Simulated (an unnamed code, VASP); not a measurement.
# GaSi2P in two plane-wave programs, part 2 of 2

One calculation is typed for both programs; each brings its own data sets. How far apart do they land? The cell is taken from a series of runs on this material, whose earlier steps may have relaxed, scaled, displaced or heated it; both programs get it as it stands.

VASP 6.6.1 and the unnamed code.

So far: The starting structure; the unnamed code: G0W0 gap, PBEsol.

### Step 3. VASP: G0W0 gap, PBEsol

Level of this step: G0W0 on PBEsol; plane waves and PAW (Ga_d_GW, P_GW, Si_GW) (VASP).

The same cell, functional and mesh now go to VASP, with its own data sets.

Lines of VASP's logs that name or quote its potential files are left out.

The run reads the wave functions of an earlier VASP run, which isn't shown here.

The input, INCAR:

```
SYSTEM = GaSi2P
PREC = Accurate
ENCUT = 430
ISMEAR = 0
SIGMA = 0.01
LREAL = .FALSE.
GGA = PS
NBANDS = 160
ALGO = EVGW0
NELMGW = 1
ENCUTGW = 36
NOMEGA = 64
PRECFOCK = Fast
NBANDSGW = 48
LWAVE = .FALSE.
LCHARG = .FALSE.
```

The input, POSCAR:

```
GaSi2P
1.0
    3.8434041560      0.0000000000      0.0000000000
    0.0000000000      5.4290093868     -0.0000564569
    0.0000000000     -0.0001197637     11.5507987848
Ga P Si
3 3 6
Direct
    0.0000000000      0.0084371012      0.0803806764
    0.5000000000      0.5239220141      0.2507303519
    0.0000000000      0.0084593226      0.4210271962
    0.5000000000      0.2643226924      0.0840269086
    0.0000000000      0.7735290135      0.2507058409
    0.5000000000      0.2643207500      0.4174257300
    0.5000000000      0.4884272085      0.5851695215
    0.0000000000      0.7368720631      0.5835029202
    0.0000000000      0.9780775223      0.7507067365
    0.5000000000      0.2283423147      0.7507281947
    0.5000000000      0.4884205659      0.9162917447
    0.0000000000      0.7368694318      0.9179016077
```

The input, KPOINTS:

```
Automatic mesh
0
Gamma
4 4 2
0 0 0
```

The projector-augmented-wave data sets are Ga_d_GW, P_GW and Si_GW (PBE family, release 64).

Launch:

```bash
mpirun -np 16 vasp_std
```

Numbers of over 12 decimals in the logs are rounded to 6 here.

The program printed:

```text
[banner, memory and clock lines left out]
running   16 mpi-ranks, on    1 nodes
 distrk:  each k-point on   16 cores,    1 groups
 distr:  one band on    1 cores,   16 groups

 POSCAR found type information on POSCAR GaP Si
 POSCAR found :  3 types and      12 ions
|                                                                             |
|           W    W    AA    RRRRR   N    N  II  N    N   GGGG   !!!           |
|           W    W   A  A   R    R  NN   N  II  NN   N  G    G  !!!           |
|           W    W  A    A  R    R  N N  N  II  N N  N  G       !!!           |
|           W WW W  AAAAAA  RRRRR   N  N N  II  N  N N  G  GGG   !            |
|           WW  WW  A    A  R   R   N   NN  II  N   NN  G    G                |
|           W    W  A    A  R    R  N    N  II  N    N   GGGG   !!!           |
|                                                                             |
|     For optimal performance we recommend to set                             |
|       NCORE = 2 up to number-of-cores-per-socket                            |
|     NCORE specifies how many cores store one orbital (NPAR=cpu/NCORE).      |
|     This setting can greatly improve the performance of VASP for DFT.       |
|     The default, NCORE=1 might be grossly inefficient on modern             |
|     multi-core architectures or massively parallel machines. Do your        |
|     Unfortunately you need to use the default for GW and RPA                |
|     calculations (for HF NCORE is supported but not extensively tested      |
|     yet).                                                                   |
|                                                                             |

|                                                                             |
|               ----> ADVICE to this user running VASP <----                  |
|                                                                             |
|     You enforced a specific xc type in the INCAR file but a different       |
|     [... a line on the potential file left out ...]
|     I HOPE YOU KNOW WHAT YOU ARE DOING!                                     |
|                                                                             |

|                                                                             |
|           W    W    AA    RRRRR   N    N  II  N    N   GGGG   !!!           |
|           W    W   A  A   R    R  NN   N  II  NN   N  G    G  !!!           |
|           W    W  A    A  R    R  N N  N  II  N N  N  G       !!!           |
|           W WW W  AAAAAA  RRRRR   N  N N  II  N  N N  G  GGG   !            |
|           WW  WW  A    A  R   R   N   NN  II  N   NN  G    G                |
|           W    W  A    A  R    R  N    N  II  N    N   GGGG   !!!           |
|                                                                             |
|     The default for ENCUTGWSOFT is different in this version of VASP.       |
|     please manually set ENCUTGWSOFT =36 in the INCAR file.                  |
|                                                                             |

 LDA part: xc-table for (Slater+PW92), standard interpolation
 found WAVECAR, reading the header
 POSCAR, INCAR and KPOINTS ok, starting setup
 FFT: planning ... GRIDC
 FFT: planning ... GRID_SOFT
 FFT: planning ... GRID
 reading WAVECAR
 the WAVECAR file was read successfully
 initial charge from wavefunction

 The Fermi energy was updated, please check that it is located mid-gap
 values below the HOMO (VB) or above the LUMO (CB) will cause erroneous energies
 E-fermi :   5.3663

 calculate exact exchange contribution
 the WAVEDER file was read successfully
energies w=
    0.000    0.000    0.332    0.000    0.662    0.000    0.992    0.000
    1.319    0.000    1.643    0.000    1.964    0.000    2.281    0.000
    2.594    0.000    2.903    0.000    3.207    0.000    3.508    0.000
    3.804    0.000    4.096    0.000    4.384    0.000    4.669    0.000
    4.952    0.000    5.231    0.000    5.509    0.000    5.785    0.000
    6.060    0.000    6.335    0.000    6.610    0.000    6.886    0.000
    7.164    0.000    7.444    0.000    7.727    0.000    8.015    0.000
    8.307    0.000    8.605    0.000    8.910    0.000    9.224    0.000
    9.546    0.000    9.880    0.000   10.226    0.000   10.587    0.000
   10.963    0.000   11.358    0.000   11.775    0.000   12.215    0.000
   12.684    0.000   13.185    0.000   13.722    0.000   14.302    0.000
   14.931    0.000   15.618    0.000   16.373    0.000   17.208    0.000
   18.139    0.000   19.185    0.000   20.370    0.000   21.727    0.000
   23.298    0.000   25.140    0.000   27.330    0.000   29.979    0.000
   33.247    0.000   37.379    0.000   42.767    0.000   50.074    0.000
   60.537    0.000   76.728    0.000  105.053    0.000  167.127    0.000
 responsefunction array rank=     144
 LDA part: xc-table for (Slater+PW92), standard interpolation

 allocating   4 responsefunctions rank=   144
 shmem allocating  64 responsefunctions rank=   144
 response function shared by NCSHMEM nodes    1
 Doing            4  frequencies on each core in blocks of           64
NQ=   1    0.0000    0.0000    0.0000,
|.........|.........|.........|.........|.........|.........|.........|.........
 performed        578000 updates of chi_q(r,r)
 total number of BLAS operations         67.76 Gflops
NQ=   2    0.2500    0.0000    0.0000,
|.........|.........|.........|.........|.........|.........|.........|.........
 performed       1310000 updates of chi_q(r,r)
 total number of BLAS operations        143.87 Gflops
NQ=   3    0.5000    0.0000    0.0000,
|.........|.........|.........|.........|.........|.........|.........|.........
 performed       1888000 updates of chi_q(r,r)
 total number of BLAS operations        219.70 Gflops
NQ=   4    0.0000    0.2500    0.0000,
|.........|.........|.........|.........|.........|.........|.........|.........
 performed       2558000 updates of chi_q(r,r)
 total number of BLAS operations        285.80 Gflops
NQ=   5    0.2500    0.2500    0.0000,
|.........|.........|.........|.........|.........|.........|.........|.........
 performed       3351000 updates of chi_q(r,r)
 total number of BLAS operations        371.23 Gflops
NQ=   6    0.5000    0.2500    0.0000,
|.........|.........|.........|.........|.........|.........|.........|.........
 performed       4021000 updates of chi_q(r,r)
 total number of BLAS operations        453.72 Gflops
NQ=   7    0.0000    0.5000    0.0000,
|.........|.........|.........|.........|.........|.........|.........|.........
 performed       4599000 updates of chi_q(r,r)
 total number of BLAS operations        509.72 Gflops
NQ=   8    0.2500    0.5000    0.0000,
|.........|.........|.........|.........|.........|.........|.........|.........
 performed       5331000 updates of chi_q(r,r)
 total number of BLAS operations        594.06 Gflops
NQ=   9    0.5000    0.5000    0.0000,
|.........|.........|.........|.........|.........|.........|.........|.........
 performed       5909000 updates of chi_q(r,r)
 total number of BLAS operations        674.69 Gflops
NQ=  10    0.0000    0.0000    0.5000,
|.........|.........|.........|.........|.........|.........|.........|.........
 performed       6487000 updates of chi_q(r,r)
 total number of BLAS operations        736.97 Gflops
NQ=  11    0.2500    0.0000    0.5000,
|.........|.........|.........|.........|.........|.........|.........|.........
 performed       7219000 updates of chi_q(r,r)
 total number of BLAS operations        818.52 Gflops
NQ=  12    0.5000    0.0000    0.5000,
|.........|.........|.........|.........|.........|.........|.........|.........
 performed       7797000 updates of chi_q(r,r)
 total number of BLAS operations        885.16 Gflops
NQ=  13    0.0000    0.2500    0.5000,
|.........|.........|.........|.........|.........|.........|.........|.........
 performed       8467000 updates of chi_q(r,r)
 total number of BLAS operations        954.89 Gflops
NQ=  14    0.2500    0.2500    0.5000,
|.........|.........|.........|.........|.........|.........|.........|.........
 performed       9260000 updates of chi_q(r,r)
 total number of BLAS operations       1043.28 Gflops
NQ=  15    0.5000    0.2500    0.5000,
|.........|.........|.........|.........|.........|.........|.........|.........
 performed       9930000 updates of chi_q(r,r)
 total number of BLAS operations       1120.54 Gflops
NQ=  16    0.0000    0.5000    0.5000,
|.........|.........|.........|.........|.........|.........|.........|.........
 performed      10508000 updates of chi_q(r,r)
 total number of BLAS operations       1191.70 Gflops
NQ=  17    0.2500    0.5000    0.5000,
|.........|.........|.........|.........|.........|.........|.........|.........
 performed      11240000 updates of chi_q(r,r)
 total number of BLAS operations       1276.04 Gflops
NQ=  18    0.5000    0.5000    0.5000,
|.........|.........|.........|.........|.........|.........|.........|.........
 performed      11818000 updates of chi_q(r,r)
 total number of BLAS operations       1334.09 Gflops
 resolving degeneracies of screened two electron integrals

 calculate QP shifts <psi_nk| G(iteration)W_0 |psi_nk>: iteration 1
 entering main loop
```

Parts of OUTCAR (step 3):

```text
ion  position               nearest neighbor table
   1  0.000  0.008  0.080-   5 2.34   4 2.37   4 2.37  12 2.39
   2  0.500  0.524  0.251-   5 2.35   5 2.35   6 2.39   4 2.39
   3  0.000  0.008  0.421-   5 2.34   6 2.37   6 2.37   8 2.39
   4  0.500  0.264  0.084-  11 2.29   1 2.37   1 2.37   2 2.39
   5  0.000  0.774  0.251-   3 2.34   1 2.34   2 2.35   2 2.35
   6  0.500  0.264  0.417-   7 2.29   3 2.37   3 2.37   2 2.39
   7  0.500  0.488  0.585-   6 2.29   8 2.35   8 2.35  10 2.38
   8  0.000  0.737  0.584-   9 2.33   7 2.35   7 2.35   3 2.39
   9  0.000  0.978  0.751-  12 2.33   8 2.33  10 2.35  10 2.35
  10  0.500  0.228  0.751-   9 2.35   9 2.35  11 2.38   7 2.38
  11  0.500  0.488  0.916-   4 2.29  12 2.35  12 2.35  10 2.38
  12  0.000  0.737  0.918-   9 2.33  11 2.35  11 2.35   1 2.39

  LATTYP: Found a simple monoclinic cell.
 ALAT       =     5.4290093871
 B/A-ratio  =     0.7079383884
 C/A-ratio  =     2.1276070756
 COS(beta)  =    -0.0000207676

 Subroutine GETGRP returns: Found  2 space group operations
 (whereof  2 operations were pure point group operations)

The static configuration has the point symmetry C_1h.

 Found     18 irreducible k-points:

   k-points           NKPTS =     18   k-points in BZ     NKDIM =     32   number of bands    NBANDS=    160

   dimension x,y,z NGX =    28 NGY =   40 NGZ =   80
   dimension x,y,z NGXF=    56 NGYF=   80 NGZF=  160

   ENCUT  =  430.0 eV  31.60 Ry    5.62 a.u.   6.50  9.18 19.53*2*pi/ulx,y,z

   NELECT =      78.0000    total number of electrons

  energy-cutoff  :      430.00
  volume of cell :      241.02
      direct lattice vectors                 reciprocal lattice vectors
     3.843404156  0.000000000  0.000000000     0.260186012  0.000000000  0.000000000
     0.000000000  5.429009387 -0.000056457     0.000000000  0.184195666  0.000001910
     0.000000000 -0.000119764 11.550798785     0.000000000  0.000000900  0.086574099

 k-points in reciprocal lattice and weights: Automatic mesh
   0.00000000  0.00000000  0.00000000       0.031
   0.25000000  0.00000000  0.00000000       0.062
   0.50000000  0.00000000  0.00000000       0.031
   0.00000000  0.25000000  0.00000000       0.062
   0.25000000  0.25000000  0.00000000       0.125
   0.50000000  0.25000000  0.00000000       0.062
   0.00000000  0.50000000  0.00000000       0.031
   0.25000000  0.50000000  0.00000000       0.062
   0.50000000  0.50000000  0.00000000       0.031
[...]
0.25000000  0.50000000  0.50000000       0.062
   0.50000000  0.50000000  0.50000000       0.031

 E-fermi :   5.3663

 QP shifts <psi_nk| G(iteration)W_0 |psi_nk>: iteration 1
 for sc-GW calculations column KS-energies equals QP-energies in previous step
 and V_xc(KS)=  KS-energies - (<T + V_ion + V_H > + <T+V_H+V_ion>^1  + <V_x>^1)
 k-point   1 :       0.0000    0.0000    0.0000
  band No.  KS-energies  QP-energies   sigma(KS)   V_xc(KS)     V^pw_x(r,r')   Z            occupation Imag(sigma)
    ...
     36       4.4056       4.6054     -11.4830     -11.7438     -13.5360       0.7662       2.0000       0.0490
     37       4.9493       5.2255     -11.5291     -11.8860     -13.1357       0.7738       2.0000       0.0373
     38       4.9834       5.2236     -11.4579     -11.7693     -13.2974       0.7711       2.0000       0.0437
     39       4.9933       5.2551     -11.4128     -11.7514     -13.0429       0.7735       2.0000       0.0378
     40       5.7393       6.2711      -8.6990      -9.3806      -5.4522       0.7802       0.0000      -0.0482
     41       5.9263       6.5115      -8.7354      -9.4878      -5.4636       0.7778       0.0000      -0.0490
     42       6.7206       7.3455      -8.7467      -9.5545      -5.2224       0.7736       0.0000      -0.0569
     43       6.9190       7.5733      -8.9536      -9.7952      -5.4519       0.7774       0.0000      -0.0565
    ...

 k-point   2 :       0.2500    0.0000    0.0000
  band No.  KS-energies  QP-energies   sigma(KS)   V_xc(KS)     V^pw_x(r,r')   Z            occupation Imag(sigma)
    ...
     36       2.8081       2.8969     -10.9947     -11.1130     -13.3367       0.7498       2.0000       0.0631
     37       2.8465       2.9416     -11.0592     -11.1859     -13.4028       0.7502       2.0000       0.0625
     38       3.4581       3.6132     -10.8749     -11.0792     -12.8296       0.7590       2.0000       0.0523
     39       4.7783       5.0254     -11.3113     -11.6314     -13.0235       0.7718       2.0000       0.0399
     40       6.2166       6.8264      -8.9124      -9.6970      -5.6722       0.7772       0.0000      -0.0492
     41       6.3183       6.9393      -8.9905      -9.7882      -5.8963       0.7785       0.0000      -0.0467
     42       6.3397       6.9692      -8.9442      -9.7520      -5.7768       0.7792       0.0000      -0.0480
     43       7.6321       8.3964      -9.0920     -10.0826      -5.5574       0.7716       0.0000      -0.0606
    ...

 k-point   3 :       0.5000    0.0000    0.0000
  band No.  KS-energies  QP-energies   sigma(KS)   V_xc(KS)     V^pw_x(r,r')   Z            occupation Imag(sigma)
    ...
     36       2.2756       2.3285     -10.7849     -10.8561     -13.3190       0.7414       2.0000       0.0744
     37       2.4515       2.4912     -10.5668     -10.6203     -13.0043       0.7429       2.0000       0.0735
     38       3.2064       3.3482     -11.2736     -11.4608     -13.4704       0.7572       2.0000       0.0551
     39       4.1511       4.3238     -11.0908     -11.3170     -13.0410       0.7636       2.0000       0.0466
     40       6.1709       6.7101      -8.8751      -9.5675      -5.7203       0.7787       0.0000      -0.0479
     41       6.1889       6.7744      -8.8310      -9.5855      -5.5953       0.7760       0.0000      -0.0493
     42       6.4203       7.0420      -8.8708      -9.6702      -5.7175       0.7776       0.0000      -0.0485
     43       6.5688       7.1494      -8.7676      -9.5153      -5.5061       0.7765       0.0000      -0.0507
    ...

 k-point   4 :       0.0000    0.2500    0.0000
  band No.  KS-energies  QP-energies   sigma(KS)   V_xc(KS)     V^pw_x(r,r')   Z            occupation Imag(sigma)
    ...
     36       3.8990       4.0498     -11.7098     -11.9075     -13.9177       0.7626       2.0000       0.0521
     37       4.1836       4.3684     -11.3667     -11.6088     -13.4781       0.7633       2.0000       0.0512
     38       4.3378       4.5350     -11.1341     -11.3917     -13.0925       0.7656       2.0000       0.0492
     39       4.4682       4.6883     -10.9745     -11.2606     -12.6262       0.7695       2.0000       0.0410
     40       5.7477       6.3244      -8.7961      -9.5366      -5.6233       0.7789       0.0000      -0.0472
     41       6.5491       7.1923      -8.8498      -9.6813      -5.4317       0.7735       0.0000      -0.0541
     42       6.7327       7.4826      -9.2707     -10.2390      -5.9628       0.7744       0.0000      -0.0531
     43       6.7370       7.4651      -9.2154     -10.1551      -5.9223       0.7748       0.0000      -0.0526
    ...

[... 4 further parts left out ...]
```

### Step 4. Differences

Known differences besides the potentials themselves: fixed occupations in the unnamed code, narrow Gaussian smearing in VASP; the cutoff is 420 eV in the unnamed code and 430 eV in VASP; the unnamed code makes its cores anew for this functional, VASP keeps those of its PBE data sets; VASP leaves aspherical gradient terms in its spheres out (LASPH is not set), the unnamed code keeps them; the unnamed code integrates over frequency by contour deformation, VASP on a grid of NOMEGA points; the unnamed code's G0W0 levels solve the quasiparticle equation, VASP's are linearised. Total energies have different zeros and are not compared.

The two programs side by side:

```
                   quantity  unnamed  VASP  difference
  G0W0 gap on the mesh (eV)    0.99  0.98       +0.02
Kohn-Sham gap under it (eV)    0.75  0.75        0.00
```

### Step 5. Summary of results

```
difference in G0W0 gap on the mesh (G0W0 gap, PBEsol) : 0.018 eV
```

In words: The difference in G0W0 gap on the mesh is 0.018 eV (G0W0 gap, PBEsol). How closely two codes agree says nothing of how well the functional describes the real material.

[Lines on the potential files, build, host, timing and source positions are cut from VASP's logs without a mark.]

[Logs are printed without paths, hosts, clocks, repeated set-up lines and the standing remarks that a program may print on its own settings, such as how far it seeks lower states.]

[Hosts, paths, dates, database ids (printed as entryN), source tags and the programs' standing remarks are cut or masked in the printed files.]

[VASP runs that did not converge can be left out without a line of their own.]
